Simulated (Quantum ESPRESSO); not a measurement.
Worked example: self-consistent single point of WSi2 (I4mm, 3 atoms in the cell) in Quantum ESPRESSO.

Level of theory: PBE, GBRV 1.5 ultrasoft (PBE) pseudopotentials (plane waves; Quantum ESPRESSO 7.5).

```xyz
3
Lattice="-1.6002 1.6002 3.9033 1.6002 -1.6002 3.9033 1.6002 1.6002 -3.9033" Properties=species:S:1:pos:R:3 pbc="T T T"
Si     0.0000     0.0000     5.2413
Si     0.0000     0.0000     2.6152
W      0.0000     0.0000     0.0000
```

Reference input (self-consistent single point, DFT, PBE, plane waves, GBRV 1.5 ultrasoft (PBE) pseudopotentials): ecutwfc = 40 Ry; ecutrho = 320 Ry; occupations = smearing; smearing = gaussian; degauss = 0.0073499 Ry; potentials = {Si: si_pbe_v1.uspp.F.UPF, W: w_pbe_v1.2.uspp.F.UPF}; K_POINTS = automatic 7 7 7 0 0 0; conv_thr = 1e-09 Ry; mixing_beta = 0.5. This run's input differs from it in these lines:

```diff
@@ -16,3 +16,3 @@
  smearing = 'gaussian',
- degauss = 0.0073499,
+ degauss = 0.02205,
 /
```

Log, with long lists cut:

```
     Self-consistent Calculation

     iteration #  1     ecut=    40.00 Ry     beta= 0.50

     Threshold (ethr) on eigenvalues was too large:
     Diagonalizing with lowered threshold

     negative rho (up, down):  6.373E-02 0.000E+00

     total energy              =    -178.39929691 Ry
     estimated scf accuracy    <       0.04627413 Ry

     iteration #  2     ecut=    40.00 Ry     beta= 0.50

     negative rho (up, down):  6.523E-02 0.000E+00

     total energy              =    -178.40135356 Ry
     estimated scf accuracy    <       0.01029297 Ry

     iteration #  3     ecut=    40.00 Ry     beta= 0.50

     negative rho (up, down):  6.603E-02 0.000E+00

     total energy              =    -178.40264346 Ry
     estimated scf accuracy    <       0.00329231 Ry

   [... 4 blocks of this kind left out ...]

     iteration #  8     ecut=    40.00 Ry     beta= 0.50

     negative rho (up, down):  6.615E-02 0.000E+00

     total energy              =    -178.40311149 Ry
     estimated scf accuracy    <       0.00000002 Ry

     iteration #  9     ecut=    40.00 Ry     beta= 0.50

     negative rho (up, down):  6.614E-02 0.000E+00
     End of self-consistent calculation

     the Fermi energy is    16.9383 ev

!    total energy              =    -178.40311149 Ry
     estimated scf accuracy    <          1.4E-10 Ry
     smearing contrib. (-TS)   =      -0.00117469 Ry
     internal energy E=F+TS    =    -178.40193680 Ry

     convergence has been achieved in   9 iterations

     negative rho (up, down):  6.614E-02 0.000E+00

     Forces acting on atoms (cartesian axes, Ry/au):

     atom    1 type  1   force =     0.00000000    0.00000000   -0.02272573
     atom    2 type  1   force =    -0.00000000   -0.00000000    0.00727536
     atom    3 type  2   force =     0.00000000    0.00000000    0.01545037

     Total force =     0.028427     Total SCF correction =     0.000018

     negative rho (up, down):  6.614E-02 0.000E+00
          total   stress  (Ry/bohr**3)                   (kbar)     P=       42.99
   0.00028408  -0.00000000   0.00000000           41.79       -0.00        0.00
  -0.00000000   0.00028408  -0.00000000           -0.00       41.79       -0.00
   0.00000000  -0.00000000   0.00030853            0.00       -0.00       45.39

   JOB DONE.
```

The run converged in 9 iterations. Against the reference run the free energy goes down by 2.3 meV/atom, the pressure stays near 4.30 GPa while the zz stress (positive for compression) goes from 4.24 to 4.54 GPa and the largest force goes from 0.615 to 0.584 eV/Å.

The starting cell has typed, rounded lattice constants, without a prior relaxation at this level. Its lattice was rescaled by up to half a per cent. One atom was moved a little off its site on purpose. Spin polarisation is off. With a pressure of about 4 GPa the cell is away from its equilibrium volume at this level.

Cost on one core of a shared machine: roughly 40 s.
